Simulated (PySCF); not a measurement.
Stepwise substitution at one centre (Ga N(CH3)2-I). Gas-phase values, no solvent. One relaxed conformer stands for each flexible species; it need not be the lowest. Strings in code marks are SMILES.

Computed with PBE0-D3(BJ)/def2-TZVP // PBE0-D3(BJ)/def2-SVP (PySCF). Delta-SCF ions had no search for a lower state. Excitations are Tamm–Dancoff values on a coarser integration grid. The basis has no diffuse functions, so Rydberg states are missing or too high.

```tsv
species	LUMO (eV)	S1 oscillator strength	T1 excitation (TDA) (eV)	HOMO–LUMO gap (eV)	vertical ionisation energy (Delta-SCF) (eV)
0 of 3 N(CH3)2 replaced by I (`C[N](C)[Ga]([N](C)C)[N](C)C`)	–	0.000	4.57	6.19	7.28
1 of 3 N(CH3)2 replaced by I (`C[N](C)[Ga]([I])[N](C)C` (C–N–Ga–I torsion -16°, I–Ga–N–C torsion 161°))	-0.50	0.007	4.01	5.61	7.60
2 of 3 N(CH3)2 replaced by I (`C[N](C)[Ga]([I])[I]` (C–N–Ga–I torsion 0°))	-1.58	0.002	3.67	5.17	8.31
3 of 3 N(CH3)2 replaced by I (`[I][Ga]([I])[I]`)	-2.55	0.000	3.74	5.22	9.43
```
